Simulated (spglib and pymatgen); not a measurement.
Simulated powder pattern, Co Kα, λ = 1.79026 Å (kinematic, ideal powder, no thermal factors, no anomalous dispersion; the 14 strongest lines at most, above 1 %, up to 2θ = 90°):

```
2θ (°)  I/Imax (%)
------  ----------
18.06          100
20.89           45
29.71           47
34.99           55
42.51           57
46.54           23
47.83           22
52.72           21
56.20           23
61.69           36
64.85           23
77.80           12
80.68           13
88.25           14
```

Q: To which candidate does the pattern belong?
A. TaTlCl6, C2/c (No. 15), a = 11.8901 Å, b = 6.2634 Å, c = 11.9978 Å, α = γ = 90.00°, β = 101.60°
B. K2TcCl6, Fm-3m (No. 225), a = b = c = 9.8255 Å, α = β = γ = 90.00°
C. K2PtCl4, P4/mmm (No. 123), a = b = 7.0146 Å, c = 4.1466 Å, α = β = γ = 90.00°
D. K2TaCl6, Fm-3m (No. 225), a = b = c = 9.8758 Å, α = β = γ = 90.00°

A: D, K2TaCl6, Fm-3m (No. 225), a = b = c = 9.8758 Å, α = β = γ = 90.00°

Other candidates: TaTlCl6, DFT-relaxed, Materials Project mp-1208560; K2TcCl6, DFT-relaxed, Materials Project mp-27632; K2PtCl4, DFT-relaxed, Materials Project mp-22934.

Coordinates from mp-31363 of the Materials Project (computed, not measured). Analysis: spglib and pymatgen, 0.01 Å.
